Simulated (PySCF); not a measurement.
Gas-phase reaction: Al(CH3)3 ⇌ AlCH3 + 2 CH3

Energies from PySCF, thermal terms from the rigid-rotor harmonic-oscillator model, ideal gas at 1 bar. † marks an energy on the PBE0/def2-TZVP geometry and frequencies; other levels use their own. 6-31G* has spherical d functions here. Open shells (unrestricted): CH3 (multiplicity 2); the rest are closed-shell singlets. B3LYP is the form with VWN-RPA correlation. Methyl groups turn as free rotors in Al(CH3)3. AlCH3: computed as isolated molecules; such fragments, hydroxides, amides, oligomers or adducts are transient or little studied in the gas. The harmonic model lacks anharmonicity and excited electronic states, which grow with temperature; levels with a mode under 35 cm⁻¹ are left out.

ΔH° and ΔS° at 298 K: B3LYP/6-31G* 498 kJ, 283 J/K; BLYP/def2-TZVP† 482 kJ, 281 J/K; M06-2X/def2-TZVP† 537 kJ, 281 J/K.

Problem. With the heat capacities included, give log10 K (1 bar) at 1000, 1400, 1800, 2000, 2500 K from B3LYP/6-31G*, BLYP/def2-TZVP†, M06-2X/def2-TZVP†.

Solution. 
```json
[
 {"T (K)": "1000", "B3LYP/6-31G*": "-11.0", "BLYP/def2-TZVP†": "-10.3", "M06-2X/def2-TZVP†": "-13.3"},
 {"T (K)": "1400", "B3LYP/6-31G*": "-3.7", "BLYP/def2-TZVP†": "-3.2", "M06-2X/def2-TZVP†": "-5.3"},
 {"T (K)": "1800", "B3LYP/6-31G*": "0.4", "BLYP/def2-TZVP†": "0.7", "M06-2X/def2-TZVP†": "-1.0"},
 {"T (K)": "2000", "B3LYP/6-31G*": "1.8", "BLYP/def2-TZVP†": "2.0", "M06-2X/def2-TZVP†": "0.6"},
 {"T (K)": "2500", "B3LYP/6-31G*": "4.3", "BLYP/def2-TZVP†": "4.4", "M06-2X/def2-TZVP†": "3.2"}
]
```
